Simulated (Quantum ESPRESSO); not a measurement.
Input and output of a self-consistent single point for BN (P1, 8 atoms in the cell) (Quantum ESPRESSO).

Level of theory: PBEsol, SSSP 1.1.2 precision (PBE) pseudopotentials (plane waves; Quantum ESPRESSO).

```yaml
crystal:
  lattice:
    - [2.63687, 0.00000, 0.00000]
    - [-1.31844, 2.28360, 0.00000]
    - [0.00000, 0.00000, 8.63244]
  atoms:
    - { symbol: B, position: [0.00234, 0.00607, 0.99920] }
    - { symbol: B, position: [0.98367, 0.99120, 0.49971] }
    - { symbol: B, position: [0.66733, 0.32644, 0.74897] }
    - { symbol: B, position: [0.34086, 0.65995, 0.25031] }
    - { symbol: N, position: [0.00873, 0.00450, 0.81038] }
    - { symbol: N, position: [0.99825, 0.00779, 0.31369] }
    - { symbol: N, position: [0.66194, 0.32832, 0.56410] }
    - { symbol: N, position: [0.33688, 0.67573, 0.06489] }
```

Reference input (self-consistent single point, DFT, LDA (PZ), plane waves, GBRV 1.5 ultrasoft (LDA) pseudopotentials): ecutwfc = 40 Ry; ecutrho = 200 Ry; occupations = smearing; smearing = methfessel-paxton; degauss = 0.0073499 Ry; potentials = {B: b_lda_v1.4.uspp.F.UPF, N: n_lda_v1.2.uspp.F.UPF}; K_POINTS = automatic 11 11 3 0 0 0; conv_thr = 1e-08 Ry; mixing_beta = 0.3. This run's input differs from it in these lines:

```diff
@@ -13,4 +13,4 @@
   ntyp = 2
-  ecutwfc = 40
-  ecutrho = 200
+  ecutwfc = 75
+  ecutrho = 600
   occupations = 'smearing'
@@ -18,2 +18,3 @@
   degauss = 0.0073499
+  input_dft = 'pbesol'
 /
@@ -24,4 +25,4 @@
 ATOMIC_SPECIES
-B     10.8100  b_lda_v1.4.uspp.F.UPF
-N     14.0070  n_lda_v1.2.uspp.F.UPF
+B     10.8100  B_pbe_v1.01.uspp.F.UPF
+N     14.0070  N.oncvpsp.upf
 ATOMIC_POSITIONS {crystal}
```

Log, with long lists cut:

```
     Self-consistent Calculation

     iteration #  1     ecut=    75.00 Ry     beta= 0.30

---- Real-time Memory Report at c_bands before calling an iterative solver
           283 MiB given to the printing process from OS
           260 MiB allocation reported by mallinfo(arena+hblkhd)
------------------

     total energy              =    -109.24528398 Ry
     estimated scf accuracy    <       0.70633798 Ry

     iteration #  2     ecut=    75.00 Ry     beta= 0.30

---- Real-time Memory Report at c_bands before calling an iterative solver
           344 MiB given to the printing process from OS
   [... lines left out ...]

---- Real-time Memory Report at c_bands before calling an iterative solver
           355 MiB given to the printing process from OS
           282 MiB allocation reported by mallinfo(arena+hblkhd)
------------------

     total energy              =    -109.27655470 Ry
     estimated scf accuracy    <       0.00000010 Ry

     iteration # 10     ecut=    75.00 Ry     beta= 0.30

---- Real-time Memory Report at c_bands before calling an iterative solver
           356 MiB given to the printing process from OS
           283 MiB allocation reported by mallinfo(arena+hblkhd)
------------------
     End of self-consistent calculation

     the Fermi energy is    13.0466 ev

!    total energy              =    -109.27655471 Ry
     estimated scf accuracy    <          4.4E-09 Ry
     smearing contrib. (-TS)   =       0.00000000 Ry
     internal energy E=F+TS    =    -109.27655471 Ry

     convergence has been achieved in  10 iterations

     Forces acting on atoms (cartesian axes, Ry/au):

     atom    1 type  1   force =     0.00262743    0.00209017    0.00993763
     atom    2 type  1   force =     0.01748510    0.01120347    0.00790439
     atom    3 type  1   force =     0.00052063    0.01578222    0.00268394
     atom    4 type  1   force =    -0.02750533    0.02434854    0.00915978
     atom    5 type  2   force =    -0.00803646   -0.01435012    0.03107194
   [... lines left out ...]

     Total force =     0.082984     Total SCF correction =     0.000157

          total   stress  (Ry/bohr**3)                   (kbar)     P=     -332.06
  -0.00228631  -0.00000869  -0.00001142         -336.33       -1.28       -1.68
  -0.00000869  -0.00233958   0.00002093           -1.28     -344.16        3.08
  -0.00001142   0.00002093  -0.00214599           -1.68        3.08     -315.69

   JOB DONE.
```

The run converged in 10 iterations. Against the reference run the pressure goes from -38.14 to -33.21 GPa, the largest force stays at 0.973 eV/Å and the gap on the mesh goes from 5.018 to 4.996 eV.

The starting cell was generated: these elements placed on a structure prototype, without a prior relaxation; it need not be a known phase or ordering of this composition. Its atoms were displaced at random from the sites of space group no. 186. With a pressure of about -33 GPa the cell is away from its equilibrium volume at this level.

Cost on one core of a shared machine: roughly 4 min.
